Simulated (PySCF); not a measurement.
Gas-phase reaction: 3 C5H8 (cyclic) + C3H6 (cyclic) → 6 C3H5 (allyl)

Energies from PySCF (xtb for GFN2), thermal terms from the rigid-rotor harmonic-oscillator model, ideal gas at 1 bar. The comparison is the NASA 1993 polynomial table, which mixes measured and estimated data. † marks an energy on the PBE0/def2-TZVP geometry and frequencies; other levels use their own. MP2 and CCSD(T) freeze the core. 6-31G* has spherical d functions here. Open shells (unrestricted): C3H5 (allyl) (multiplicity 2); the rest are closed-shell singlets. GFN2 has no spin-polarisation term. MP2 isn't extrapolated to the basis-set limit. CCSD(T) isn't extrapolated to the basis-set limit. The table's entry may be an old estimate for C5H8 (cyclic), C3H5 (allyl) (not checked at source). Warning, spin contamination: C3H5 (allyl) (CCSD(T)/def2-SVP†, HF/6-31G*, MP2/def2-TZVPP†).

| level | ΔH°(298 K), kJ |
|---|---|
| table | 859.0 |
| BLYP/def2-TZVP† | … |
| CCSD(T)/def2-SVP† | 863.9 |
| GFN2-xTB | … |
| HF/6-31G* | 377.3 |
| M06-2X/def2-TZVP† | … |
| MP2/def2-TZVPP† | … |
| LDA/def2-TZVP† | 1051.0 |

### Question
Complete the blanks.

### Answer

- BLYP/def2-TZVP†, ΔH°(298 K), kJ: 606.9
- GFN2-xTB, ΔH°(298 K), kJ: 1267.1
- M06-2X/def2-TZVP†, ΔH°(298 K), kJ: 877.2
- MP2/def2-TZVPP†, ΔH°(298 K), kJ: 1079.9
